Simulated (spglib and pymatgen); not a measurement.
An unreduced description of a crystal follows.

```xyz
20
Lattice="-1.4196 8.1917 -15.3702 -1.1821 -10.3358 13.5010 -3.3728 3.5821 8.5352" Properties=species:S:1:pos:R:3 pbc="T T T"
Pb    -3.9325     6.5332     1.7874
Pb    -3.7455     1.5168     3.3064
Pb    -2.9053    -2.6105    10.8459
Pb    -4.7728    10.6605    -5.7521
S     -3.3614    -6.0728    15.4521
S     -4.8581     8.8328    -3.5370
S     -4.1771     5.6406    -0.8231
S     -1.6070     5.6219    -8.3537
S     -2.7288    -1.4034     1.2660
S     -3.1893     2.8892    -3.0169
S     -2.7586    -4.4646     8.7936
S     -3.5009     2.4094     5.9169
S     -1.1160     1.5786    -0.4245
S     -5.4988     3.7869     3.1427
S     -2.8200    -0.7829     8.6308
S     -2.6983    -1.1540     4.9123
Sn    -2.6605    -3.1043     3.1219
Sn    -2.8269    -2.7636     6.9377
Sn    -2.7252     3.6066    -0.5108
Sn    -1.5800     0.8613    -2.9306
```

**Question.** Reduce this cell to its standard setting and name the space group.

**Answer.** Orthorhombic, point group mmm, Pearson symbol oP20; the primitive cell holds 20 atoms. Sites, in one of the equivalent choices of origin:

Space group Pnma (No. 62); a = 9.0663 Å, b = 3.8548 Å, c = 14.4328 Å, α = 90.00°, β = 90.00°, γ = 90.00°

```json
[
 {"atom": "Sn", "site": "4c", "symmetry": ".m.", "x": "0.1637", "y": "0.2500", "z": "0.0511"},
 {"atom": "Pb", "site": "4c", "symmetry": ".m.", "x": "0.0109", "y": "0.2500", "z": "0.6688"},
 {"atom": "S", "site": "4c", "symmetry": ".m.", "x": "0.0183", "y": "0.2500", "z": "0.8966"},
 {"atom": "S", "site": "4c", "symmetry": ".m.", "x": "0.1648", "y": "0.2500", "z": "0.4948"},
 {"atom": "S", "site": "4c", "symmetry": ".m.", "x": "0.2795", "y": "0.2500", "z": "0.2097"}
]
```

Coordinates from mp-1188095 of the Materials Project (computed, not measured). Worked out with spglib and pymatgen to 0.01 Å.
